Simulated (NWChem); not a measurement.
System meant: C3H4FNSi; SMILES F[Si@@H]1C=CN=C1

The following NWChem deck was run.

```
start job
memory heap 200 mb stack 900 mb global 1100 mb
geometry units angstroms noautoz
  F     -0.053005    -2.067894     0.593007
  Si     0.009671    -0.789840    -0.396780
  C      1.337796     0.455577    -0.027200
  C      0.692986     1.609914     0.222310
  N     -0.756291     1.676865     0.207991
  C     -1.309647     0.543706    -0.051877
  H     -0.013367    -1.312340    -1.787396
  H      2.419506     0.389489    -0.031687
  H      1.173683     2.560033     0.443331
  H     -2.398945     0.504347    -0.094177
end
basis spherical
  * library def2-svp
end
dft
  xc xpbe96 cpbe96
  iterations 4
  mulliken
end
task dft energy
```

End of the output:

```
    Atom       Charge   Shell Charges
 -----------   ------   -------------------------------------------------------
    1 F    9     9.16   1.98  1.02  0.77  3.19  2.21  0.01
    2 Si  14    13.43   2.00  1.93  0.64  0.31  5.81  1.27  0.92  0.55
    3 C    6     6.22   1.97  0.63  0.35  1.91  1.31  0.06
    4 C    6     5.98   1.97  0.62  0.30  1.85  1.13  0.12
    5 N    7     7.10   1.97  0.82  0.49  2.19  1.57  0.06
    6 C    6     6.09   1.97  0.64  0.36  1.84  1.18  0.10
    7 H    1     1.09   0.64  0.42  0.02
    8 H    1     0.96   0.62  0.27  0.07
    9 H    1     0.98   0.64  0.27  0.07
   10 H    1     0.98   0.64  0.27  0.07

 center of mass
 --------------
 x =  -0.02375526 y =  -0.07839089 z =   0.03819755

 moments of inertia (a.u.)
 ------------------
         712.133348355957           0.000000000000           0.000000000000
           0.000000000000         301.963951520504           0.000000000000
           0.000000000000           0.000000000000         902.576984061200

     Multipole analysis of the density
     ---------------------------------

     L   x y z        total         alpha         beta         nuclear
     -   - - -        -----         -----         ----         -------
     0   0 0 0     -0.000000    -26.000000    -26.000000     52.000000

     1   1 0 0      0.265323      0.132662      0.132662     -0.000000
     1   0 1 0     -0.180202     -0.090101     -0.090101     -0.000000
     1   0 0 1     -0.363194     -0.181597     -0.181597      0.000000

     2   2 0 0    -27.898930    -87.061955    -87.061955    146.224979
     2   1 1 0      2.188833     -1.236803     -1.236803      4.662440
     2   1 0 1      0.556764     -0.382565     -0.382565      1.321894
     2   0 2 0    -34.371911   -185.187295   -185.187295    336.002678
     2   0 1 1      0.881993     -3.567918     -3.567918      8.017830
     2   0 0 2    -31.428461    -32.546020    -32.546020     33.663579

 ------------------------------------------------------------------------
 dft energy failed                                                                                  0
 ------------------------------------------------------------------------
 ------------------------------------------------------------------------
  current input line :
    23: task dft energy
 ------------------------------------------------------------------------
 ------------------------------------------------------------------------
 This type of error is most commonly associated with calculations not reaching convergence criteria
 ------------------------------------------------------------------------
 For more information see the NWChem manual at https://nwchemgit.github.io

0:dft energy failed:Received an Error in Communication
```

Question: Find the fault in this run and fix the input.

Answer: The run did not converge; its last values are not results. Cause: the SCF was allowed too few iterations. This input runs:
```
start job
memory heap 200 mb stack 900 mb global 1100 mb
geometry units angstroms noautoz
  F     -0.053005    -2.067894     0.593007
  Si     0.009671    -0.789840    -0.396780
  C      1.337796     0.455577    -0.027200
  C      0.692986     1.609914     0.222310
  N     -0.756291     1.676865     0.207991
  C     -1.309647     0.543706    -0.051877
  H     -0.013367    -1.312340    -1.787396
  H      2.419506     0.389489    -0.031687
  H      1.173683     2.560033     0.443331
  H     -2.398945     0.504347    -0.094177
end
basis spherical
  F library def2-svp
  Si library def2-svp
  C library def2-svp
  N library def2-svp
  H library def2-svp
end
dft
  xc xpbe96 cpbe96
  iterations 150
  mulliken
end
task dft energy
```
It converges to -560.06465 Ha (PBE/def2-SVP).
